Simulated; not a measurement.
Input and output of a self-consistent single point for BeO (P6_3mc, 4 atoms in the cell) (unnamed code).

Method of the run: PBE, PAW files (plane waves; the unnamed code).

```yaml
crystal:
  lattice:
    - [2.72095, 0.00000, 0.00000]
    - [-1.36048, 2.35642, 0.00000]
    - [0.00000, 0.00000, 4.41934]
  atoms:
    - { symbol: Be, position: [0.33333, 0.66667, 0.00016] }
    - { symbol: Be, position: [0.66667, 0.33333, 0.50016] }
    - { symbol: O, position: [0.33333, 0.66667, 0.37734] }
    - { symbol: O, position: [0.66667, 0.33333, 0.87734] }
```

Reference input (self-consistent single point, DFT, PBE, plane waves, PAW files): basis.ecutwfc = 420 eV; kpoints.mp_grid.grid = 7 7 4; hamiltonian.xc = pbe; hamiltonian.pseudopotentials = {kind: paw} (the program's default PAW files); scf.occupations.method = fixed. This run's input differs from it in these lines:

Input for the unnamed code:
```diff
@@ -12,3 +12,3 @@
 basis:
-  ecutwfc: 420.0
+  ecutwfc: 210.0
 kpoints:
```

Output (repeated stretches shortened):

```
SCF iter   1: F=—  HF=-1318.428899 eV  |F-HF|=—  |Δ(HF+E_count)|=         —  Δρ=1.09e-1  dr2=1.72e0  ethr=3.10e-3  ⟨swp⟩=5.0  Hψ=1592  notcnv=0  defer=44
all-band conjugate gradients solve this SCF's bands
preconditioner: auto → none
SCF iter   2: F=—  HF=-1318.131105 eV  |F-HF|=—  |Δ(HF+E_count)|=   2.98e-1  Δρ=5.82e-2  dr2=3.09e-1  ethr=3.10e-3  ⟨swp⟩=2.5  Hψ=592  notcnv=0  defer=48
SCF iter   3: F=—  HF=-1318.089711 eV  |F-HF|=—  |Δ(HF+E_count)|=   4.14e-2  Δρ=1.66e-2  dr2=7.15e-2  ethr=1.93e-3  ⟨swp⟩=2.8  Hψ=469  notcnv=0  defer=44
SCF iter   4: F=—  HF=-1318.070196 eV  |F-HF|=—  |Δ(HF+E_count)|=   1.95e-2  Δρ=5.87e-4  dr2=5.14e-5  ethr=4.47e-4  ⟨swp⟩=2.2  Hψ=472  notcnv=0  defer=44
SCF iter   5: F=—  HF=-1318.069622 eV  |F-HF|=—  |Δ(HF+E_count)|=   5.74e-4  Δρ=1.06e-4  dr2=1.58e-6  ethr=3.21e-7  ⟨swp⟩=2.0  Hψ=540  notcnv=0  defer=44
SCF iter   6: F=-1318.069623 eV  HF=-1318.069623 eV  |F-HF|=2.76e-8  |Δ(HF+E_count)|=   1.10e-6  Δρ=1.01e-5  dr2=1.40e-8  ethr=6.25e-10  ⟨swp⟩=6.7  Hψ=1434  notcnv=0
SCF 1 converged in 6 iterations: F = -1318.069623 eV  dr2 = 1.40e-8
Free energy (F): -1318.069623 eV
Internal energy: -1318.069623 eV  (E = F + TS)
E sigma→0 (E₀):  -1318.069623 eV
Fermi energy:    5.816672 eV
--- Forces (eV/Å), atoms counted from 1 ---
  atom   1  Be     0.00000000    -0.00000000    -0.00976948
  atom   2  Be     0.00000000     0.00000000    -0.00976948
  atom   3  O     -0.00000000     0.00000000     0.01041814
  atom   4  O      0.00000000    -0.00000000     0.01041814
--- Stress (GPa, compression-positive) ---
       15.334191       0.000000       0.000000
        0.000000      15.334191       0.000000
        0.000000       0.000000      17.474753
  P = ⅓ Tr σ = 16.0477 GPa (160.477 kbar)
  The stress holds the Pulay correction. Without it, at fixed plane waves, as pw.x and ABINIT print it: P = -171.3312 GPa
```

The run converged in 6 iterations. Against the reference run the free energy rises by 2.09 eV/atom, the pressure goes from -2.11 to 16.05 GPa, the largest force goes from 0.025 to 0.010 eV/Å and the gap on the mesh goes from 7.362 to 6.778 eV.

The starting cell comes from a database of computed structures (which also holds hypothetical and non-ambient phases and stackings), without a prior relaxation at this level. Its lattice was rescaled by a random factor within 2.5 % of one. The unnamed code's pressure includes its estimate of the finite-basis (Pulay) stress. Without the estimate this run gives -171.33 GPa. The cutoff lies below the one recommended for these files.
